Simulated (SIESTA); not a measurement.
Worked example: relaxation of cell and atoms of ZnF2 (P4_2/mnm, 6 atoms in the cell) in SIESTA.

Method of the run: GGA PBE, numerical atomic orbitals DZP, PseudoDojo PBE standard norm-conserving potentials (rewritten from UPF to PSML) (SIESTA).

```xyz
6
Lattice="4.7000 0.0000 0.0000 0.0000 4.7000 0.0000 0.0000 0.0000 3.1300" Properties=species:S:1:pos:R:3 pbc="T T T"
Zn     0.0000     0.0000     0.0000
Zn     2.3500     2.3500     1.5650
F      1.4241     1.4241     0.0000
F      3.7741     0.9259     1.5650
F      0.9259     3.7741     1.5650
F      3.2759     3.2759     0.0000
```

Reference input (self-consistent single point, DFT, GGA PBE, numerical atomic orbitals DZP, PseudoDojo PBE standard norm-conserving potentials (rewritten from UPF to PSML)): XC.functional = GGA; XC.authors = PBE; potentials = PseudoDojo PBE standard; PAO.BasisSize = DZP; PAO.EnergyShift = 0.005 Ry; MeshCutoff = 300 Ry; kgrid.MonkhorstPack = 5 5 7; OccupationFunction = FD; ElectronicTemperature = 0.01 eV; MaxSCFIterations = 150; SCF.Mixer.Method = Pulay; SCF.Mixer.Weight = 0.1. This run's input differs from it in these lines:

```diff
@@ -45,2 +45,7 @@
 Diag.ParallelOverK           true
+MD.TypeOfRun                 FIRE
+MD.Steps                     40
+MD.MaxForceTol               0.02 eV/Ang
+MD.VariableCell              true
+MD.MaxStressTol              0.05 GPa
 WriteForces                  true
```

The program printed (abridged):

```
        iscf     Eharris(eV)        E_KS(eV)     FreeEng(eV)     dDmax    Ef(eV) dHmax(eV)
   scf:    1   -14035.090390   -14047.893470   -14047.893513  1.441540 -1.179738 20.302023
   scf:    2   -14059.671027   -14054.051253   -14054.051253  0.208680 -1.760922 15.397014
   scf:    3   -14064.453958   -14061.152209   -14061.152209  0.547818 -1.969205  2.404520
   scf:    4   -14060.866008   -14061.023414   -14061.023414  0.060439 -1.625266  3.892828
   scf:    5   -14061.205133   -14061.220948   -14061.220948  0.223062 -3.269853  1.654162
   [... 3 lines left out ...]
   scf:    9   -14061.273009   -14061.273032   -14061.273032  0.002551 -2.820060  0.028813
   scf:   10   -14061.273057   -14061.273048   -14061.273048  0.001270 -2.813070  0.002146
   scf:   11   -14061.273048   -14061.273048   -14061.273048  0.000100 -2.812879  0.000989
   scf:   12   -14061.273048   -14061.273048   -14061.273048  0.000037 -2.813094  0.000139
mix: Pulay -- inversion failed, > SVD [rank/size] 5 / 7
   scf:   13   -14061.273048   -14061.273048   -14061.273048  0.000007 -2.813137  0.000003
SCF Convergence by DM+H criterion
max |DM_out - DM_in|         :     0.0000068472
max |H_out - H_in|      (eV) :     0.0000029128
SCF cycle converged after 13 iterations

Using DM_out to compute the final energy and forces

siesta: E_KS(eV) =           -14061.2730

siesta: E_KS - E_eggbox =    -14061.2730

siesta: Atomic forces (eV/Ang):
     1   -0.000000   -0.000000    0.000000
     2   -0.000000   -0.000000    0.000000
     3   -0.026777   -0.026777   -0.000000
     4   -0.026777    0.026777   -0.000000
     5    0.026777   -0.026777   -0.000000
     6    0.026777    0.026777   -0.000000
   Tot    0.000000    0.000000    0.000000
   Max    0.026777
   Res    0.017851    sqrt( Sum f_i^2 / 3N )
   Max    0.026777    constrained

   [... lines left out ...]
siesta: Pressure (static):         47.33243418  kBar
siesta: Pressure (total):         47.33243418  kBar
No target stress found, assuming hydrostatic MD.TargetPressure.
Target stress (kBar)
outcell: Cell volume (Ang**3)        :     71.7217
        iscf     Eharris(eV)        E_KS(eV)     FreeEng(eV)     dDmax    Ef(eV) dHmax(eV)
siesta: Pressure (static):         -0.10922154  kBar
siesta: Pressure (total):         -0.10922154  kBar
outcell: Cell volume (Ang**3)        :     71.7217
siesta: FreeEng =    -14061.314499
   [... lines left out ...]
   4  7.476   1.896  -0.005   2.074   1.921   2.074  -0.198  -0.105  -0.198
   [... 5 lines left out ...]

mulliken: Qtot =       68.000

Mulliken Atomic Populations:
Atom #   charge [q] valence [e]  Species
     1     0.952634   19.047366  Zn
     2     0.952634   19.047366  Zn
     3    -0.476317    7.476317  F
     4    -0.476317    7.476317  F
     5    -0.476317    7.476317  F
     6    -0.476317    7.476317  F
 Total     0.000000
```

The run converged. 

Summary of the result:
- Free energy E − TS = -14061.3145 eV
- Top of the valence band (on the code's own zero) = -6.33 eV
- Gap on the k-point mesh = 4.22 eV
- Pressure = -0.01 GPa
- Largest force (vector length) = 0.002 eV/Å
- Final cell = a = 4.7406 Å, b = 4.7406 Å, c = 3.1915 Å, α = 90.00°, β = 90.00°, γ = 90.00°
- Final volume per atom = 11.95 Å³
- Relaxation steps = 36

The starting cell has typed, rounded lattice constants, without a prior relaxation at this level. Values carry the incompleteness of an atom-centred basis.

Cost on one core of a shared machine: roughly 6 min.
